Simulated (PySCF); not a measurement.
Gas-phase reaction: C₂F₅ ⇌ C₂F₄ + F

Computed with PySCF and rigid-rotor harmonic-oscillator thermochemistry at 1 bar. † marks an energy on the PBE0/def2-TZVP geometry and frequencies; other levels use their own. MP2 freezes the core. 6-31G* has spherical d functions here. Open shells (unrestricted): C₂F₅ (multiplicity 2), F (multiplicity 2, electronic degeneracy 6); the rest are closed-shell singlets. Spin-orbit splitting is ignored; it lowers the true energy and changes the entropy of F. B3LYP is the form with VWN-RPA correlation. C₂F₅: computed as isolated molecules; such fragments, hydroxides, amides, oligomers or adducts are transient or little studied in the gas. MP2 isn't extrapolated to the basis-set limit; its ΔH°(298 K) is 321.6 kJ in def2-SVP and 321.6 kJ in def2-TZVPP. The harmonic model lacks anharmonicity and excited electronic states, which grow with temperature; levels with a mode under 35 cm⁻¹ are left out. Internal rotation in C₂F₅ is treated as a harmonic vibration of one conformer, which makes the entropy rough.

```csv
level,"ΔE electronic, kJ","ΔH°(298 K), kJ","ΔS°(298 K), J/K","ΔG°(1800 K), kJ"
B3LYP/6-31G*,323,319,117,106
HF/6-31G*,262,256,119,40
HF/def2-TZVP†,243,240,119,25
M06-2X/def2-TZVP†,313,310,119,95
MP2/def2-TZVPP†,325,322,119,107
PBE/def2-SVP,344,340,118,127
PBE/def2-TZVP†,321,317,119,103
PBE0/def2-QZVP†,311,307,119,93
LDA/def2-TZVP†,394,390,119,176
ωB97M-V/def2-TZVP†,312,308,119,94
ωB97X-V/def2-TZVP†,322,318,119,104
```
ΔH° is lowest at HF/def2-TZVP† and highest at LDA/def2-TZVP†. No reference value is set beside these.
